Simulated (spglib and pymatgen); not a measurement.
```yaml
crystal:
  lattice:
    - [3.75111, -3.13431, 0.00000]
    - [3.75111, 3.13431, 0.00000]
    - [-3.04779, 0.00000, 5.55824]
  atoms:
    - { symbol: Ge, position: [0.56517, 0.80697, 0.07923] }
    - { symbol: Ge, position: [0.19303, 0.43483, 0.92077] }
    - { symbol: As, position: [0.43687, 0.19189, 0.41494] }
    - { symbol: As, position: [0.80811, 0.56313, 0.58506] }
    - { symbol: Au, position: [0.99734, 0.50054, 0.24712] }
    - { symbol: Au, position: [0.49946, 0.00266, 0.75288] }
```

Q: Give it as an XYZ file.

A: 
```xyz
6
Lattice="3.7511 -3.1343 0.0000 3.7511 3.1343 0.0000 -3.0478 0.0000 5.5582" Properties=species:S:1:pos:R:3 pbc="T T T"
Ge     4.9056     0.7579     0.4404
Ge    -0.4511     0.7579     5.1179
As     1.0939    -0.7678     2.3063
As     3.3605    -0.7678     3.2519
Au     4.8656    -1.5571     1.3736
Au    -0.4111    -1.5571     4.1847
```

The structure is the DFT-relaxed one (GGA, GGA+U or r2SCAN) of Materials Project entry mp-1224371. Worked out with spglib and pymatgen to 0.01 Å.
